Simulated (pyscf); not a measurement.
H₃Si–O–SnH₃ + methanol (H₃C–OH) -> silanol (HO–SiH₃) + H₃C–O–SnH₃ (four-centre exchange; singlet surface; O–Sn, H–O broken, H–O, O–Sn formed). PySCF, gas phase, ωB97X-D3(BJ)/def2-SVP geometries. Energies in eV from the separated reactants.

| level | barrier | reaction energy |
|---|---|---|
| ωB97X-D3(BJ)/def2-TZVP | 0.35 | +0.25 |
| PBE/def2-TZVP | 0.27 | +0.17 |
| B3LYP-D3(BJ)/def2-TZVP | 0.31 | +0.21 |
| PBE0-D3(BJ)/def2-TZVP | 0.28 | +0.21 |
| M06-2X/def2-TZVP | 0.29 | +0.23 |
| HF/def2-TZVP | 1.04 | +0.29 |

The functionals in the table span 0.08 eV in this barrier, from PBE to ωB97X-D3(BJ)/def2-TZVP. On the reactant side the descent ends in a bound adduct (not fully relaxed), 0.37 eV under the separated species and 0.72 eV under the saddle at ωB97X-D3(BJ)/def2-TZVP. On the product side the descent ends in a bound adduct, 0.41 eV under the separated species and 0.51 eV under the saddle at ωB97X-D3(BJ)/def2-TZVP. H₃C–O–SnH₃ lies 0.86 eV over its isomer H₃C–SnH₂–OH (electronic energy, ωB97M-D3(BJ)/def2-TZVP). This is the saddle that the search found; another between the same sides may lie lower. Elements past Kr carry the def2 core potentials, without spin-orbit coupling.
